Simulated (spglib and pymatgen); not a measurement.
```yaml
crystal:
  lattice:
    - [-3.46050, 3.46050, 4.90603]
    - [3.46050, -3.46050, 4.90603]
    - [3.46050, 3.46050, -4.90603]
  atoms:
    - { symbol: Pr, position: [0.50000, 0.50000, 0.00000] }
    - { symbol: Sn, position: [0.61828, 0.97332, 0.00000] }
    - { symbol: Sn, position: [0.02668, 0.02668, 0.64496] }
    - { symbol: Sn, position: [0.97332, 0.61828, 0.00000] }
    - { symbol: Sn, position: [0.38172, 0.38172, 0.35504] }
    - { symbol: Sn, position: [0.50000, 0.00000, 0.50000] }
    - { symbol: Sn, position: [0.00000, 0.50000, 0.50000] }
    - { symbol: Ru, position: [0.25023, 0.90835, 0.00000] }
    - { symbol: Ru, position: [0.09165, 0.09165, 0.34188] }
    - { symbol: Ru, position: [0.90835, 0.25023, 0.00000] }
    - { symbol: Ru, position: [0.74977, 0.74977, 0.65812] }
```

Task: Compute the reciprocal basis b1, b2, b3 (a_i·b_j = 2π δ_ij).

Result: rows in 1/Å:
```
0.0000  0.9078  0.6404
0.9078  0.0000  0.6404
0.9078  0.9078  0.0000
```

Zone volume 1.056 Å⁻³.

Task: How many irreducible k-points remain of a Γ-centred 5×5×5 mesh, with time reversal?

Result: 18 of 125.

The structure is the DFT-relaxed one (GGA, GGA+U or r2SCAN) of Materials Project entry mp-1206351. Worked out with spglib and pymatgen to 0.01 Å.
